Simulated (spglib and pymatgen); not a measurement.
Simulated powder pattern, Fe Kα, λ = 1.93735 Å (kinematic, ideal powder, no thermal factors, no anomalous dispersion; the 14 strongest lines at most, above 1 %, up to 2θ = 90°):

| 2θ (°) | I/Imax (%) |
|---|---|
| 16.46 | 17 |
| 30.99 | 19 |
| 33.28 | 100 |
| 36.15 | 25 |
| 36.81 | 42 |
| 39.50 | 49 |
| 44.39 | 9.7 |
| 48.86 | 11 |
| 55.09 | 37 |
| 57.09 | 11 |
| 62.29 | 14 |
| 64.07 | 15 |
| 67.71 | 9.8 |
| 69.88 | 12 |

**Question.** Which structure gives this pattern?
(A) GaTeI7, Pc (No. 7), a = 7.4153 Å, b = 7.2758 Å, c = 16.5313 Å, α = γ = 90.00°, β = 103.36°
(B) Nb(Te2I3)2, P-1 (No. 2), a = 8.3247 Å, b = 11.5273 Å, c = 12.3479 Å, α = 111.46°, β = 107.39°, γ = 98.42°
(C) Rb2TeI6, P4/mnc (No. 128), a = b = 8.1085 Å, c = 12.2723 Å, α = β = γ = 90.00°
(D) Te7RuI6, P-1 (No. 2), a = 10.2667 Å, b = 10.4655 Å, c = 11.7275 Å, α = 102.30°, β = 103.59°, γ = 110.87°

**Answer.** C, Rb2TeI6, P4/mnc (No. 128), a = b = 8.1085 Å, c = 12.2723 Å, α = β = γ = 90.00°

Other candidates: Nb(Te2I3)2, DFT-relaxed, Materials Project mp-570873; Te7RuI6, DFT-relaxed, Materials Project mp-1192722; GaTeI7, DFT-relaxed, Materials Project mp-29541.

The structure is the DFT-relaxed one (GGA, GGA+U or r2SCAN) of Materials Project entry mp-28070. Analysis: spglib and pymatgen, 0.01 Å.
